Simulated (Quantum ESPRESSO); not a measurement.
Cs2TlBiF6, space group Fm-3m (No. 225):

```xyz
10
Lattice="0.0000 4.8853 4.8853 4.8853 0.0000 4.8853 4.8853 4.8853 0.0000" Properties=species:S:1:pos:R:3 pbc="T T T"
Cs     7.3279     7.3279     7.3279
Cs     2.4426     2.4426     2.4426
Tl     4.8853     4.8853     4.8853
Bi     0.0000     0.0000     0.0000
F      2.2522     4.8853     4.8853
F      7.5183     4.8853     4.8853
F      4.8853     2.2522     4.8853
F      4.8853     7.5183     4.8853
F      4.8853     4.8853     2.2522
F      4.8853     4.8853     7.5183
```
The geometry is a computed Materials Project entry, not a measured one. It is Cs2TlBiF6 in Fm-3m; whether this form has been observed was not checked. Stability against distortions was not tested. Forces on the atoms reach 0.12 eV/Å at this level.

| site | Wyckoff letter | site symmetry |
|---|---|---|
| Cs | c | -43m |
| Tl | b | m-3m |
| Bi | a | m-3m |
| F | e | 4mm |

Cores are frozen. Against all-electron runs on small test molecules, this scheme's |Vzz| missed by −6 to +4 % (−29 % in KF) on F.

**Question.** Where does symmetry force the field gradient to vanish or to be axial, and what does the PAW reconstruction of the field gradient on a scalar-relativistic PBE ground state (a modified build of Quantum ESPRESSO, JTH datasets) give?

**Answer.** 
```
site                                by symmetry  Vzz (a.u.)   η_Q
----  -----------------------------------------  ----------  ----
Cs                        vanishes (cubic site)           0     –
Tl                        vanishes (cubic site)           0     –
Bi                        vanishes (cubic site)           0     –
F     axial, η = 0 (an axis of order 3 or more)       0.501  0.00
```
